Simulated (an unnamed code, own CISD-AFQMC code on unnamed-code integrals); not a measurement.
H2B2, SMILES `B=B` (lower triplet) (charge 0, multiplicity 3). The linear singlet lies higher and needs more than one determinant, so no gap is given.

Cartesian coordinates (Å):
```xyz
4

B     -0.7521     0.0208     0.2071
B      0.7521    -0.0219     0.2657
H     -1.9226     0.0558     0.1617
H      1.9226    -0.0547     0.3113
```
Charge 0, spin multiplicity 3.

Frozen-core energies in cc-pVDZ from the unnamed code at a geometry from B3LYP-D3(BJ)/def2-TZVP; the HF reference has <S^2> = 2.01 and the T1 diagnostic is 0.011.

```tsv
level	energy (Ha)
HF	-50.42594
MP2	-50.55140
CCSD	-50.58100
CCSD(T)	-50.58519
```

Q: Estimate the energies of CCSDT, CCSDT(Q), phaseless AFQMC, CISD trial (own CISD-AFQMC code on the unnamed code integrals; ±0.14 mHa) and CCSDTQ, and give each level's difference from CCSDTQ.

A: 
| level | energy (Ha) | difference from CCSDTQ (mHa) |
|---|---|---|
| MP2 | -50.55140 | 35.01 |
| CCSD | -50.58100 | 5.41 |
| CCSD(T) | -50.58519 | 1.22 |
| CCSDT | -50.58619 | 0.22 |
| CCSDT(Q) | -50.58639 | 0.02 |
| phaseless AFQMC, CISD trial (own CISD-AFQMC code on the unnamed code integrals; ±0.14 mHa) | -50.58569 | 0.72 |
| CCSDTQ | -50.58641 | 0.00 |
